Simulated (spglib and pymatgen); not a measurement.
```cif
data_F12Fe2Na6
_chemical_formula_sum 'Na6 Fe2 F12'
_space_group_name_H-M_alt 'P21/c'
_space_group_IT_number 14
_space_group_name_Hall '-P 2ybc'
_cell_length_a 5.42819
_cell_length_b 5.70704
_cell_length_c 9.48561
_cell_angle_alpha 90.000
_cell_angle_beta 124.158
_cell_angle_gamma 90.000
loop_
_space_group_symop_operation_xyz
  'x, y, z'
  '-x, -y, -z'
  '-x, y+1/2, -z+1/2'
  'x, -y+1/2, z+1/2'
loop_
_atom_site_label
_atom_site_type_symbol
_atom_site_symmetry_multiplicity
_atom_site_Wyckoff_symbol
_atom_site_fract_x
_atom_site_fract_y
_atom_site_fract_z
_atom_site_occupancy
Na1 Na 4 e 0.72364 0.06293 0.24291 1
Na2 Na 2 d 0.50000 0.00000 0.50000 1
Fe1 Fe 2 a 0.00000 0.00000 0.00000 1
F1 F 4 e 0.24380 0.28188 0.07473 1
F2 F 4 e 0.34494 0.82196 0.05374 1
F3 F 4 e 0.10667 0.94098 0.22946 1
```

### Question
With the formal charges Na +1, Fe +3, F -1, give the electrostatic site potentials and the Ewald energy per formula unit.

### Answer
Ewald energy -98.96 eV per Na3FeF6 (-9548 kJ/mol). Potentials: Na (4e) -11.16 V, Na (2d) -12.61 V, Fe (2a) -29.69 V, F (4e at 0.244, 0.282, 0.075) 12.18 V, F (4e at 0.345, 0.822, 0.054) 12.41 V, F (4e at 0.107, 0.941, 0.229) 12.38 V (zero of potential: the cell average). This is the point-charge term alone, without repulsion, polarisation or covalency.

Structure: Materials Project mp-560311, relaxed with DFT. Worked out with spglib and pymatgen to 0.01 Å.
